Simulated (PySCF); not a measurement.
Ligand exchange on a metal centre used in film growth or etching (Mo F-CH3). Gas-phase values, no solvent. One relaxed conformer stands for each flexible species; it need not be the lowest.

The dipole moment from two functionals at the same geometries (BP86-D3(BJ)/def2-SVP), both in PySCF: PBE-D3(BJ)/def2-TZVP and TPSSh-D3(BJ)/def2-TZVP. 

| species | PBE-D3(BJ)/def2-TZVP (D) |
|---|---|
| 0 of 6 F replaced by CH3 ([Mo(F)6]) | 0.00 |
| 1 of 6 F replaced by CH3 | 2.12 |
| 3 of 6 F replaced by CH3 ([Mo(F)3(CH3)3]) | 2.80 |
| 4 of 6 F replaced by CH3 ([Mo(F)2(CH3)4]) | 1.76 |
| 5 of 6 F replaced by CH3 ([Mo(F)(CH3)5]) | 1.28 |
| 6 of 6 F replaced by CH3 ([Mo(CH3)6]) | 1.49 |

What does TPSSh-D3(BJ)/def2-TZVP give for each?


- 0 of 6 F replaced by CH3 ([Mo(F)6]): 0.00
- 1 of 6 F replaced by CH3: 2.39
- 3 of 6 F replaced by CH3 ([Mo(F)3(CH3)3]): 3.15
- 4 of 6 F replaced by CH3 ([Mo(F)2(CH3)4]): 1.97
- 5 of 6 F replaced by CH3 ([Mo(F)(CH3)5]): 1.32
- 6 of 6 F replaced by CH3 ([Mo(CH3)6]): 1.39
Over these rows, drawn at random from the members with no instability flagged (it was tested for open shells, ions and some series alone), PBE minus TPSSh-D3(BJ): mean -0.13 D, from -0.35 D to +0.09 D.
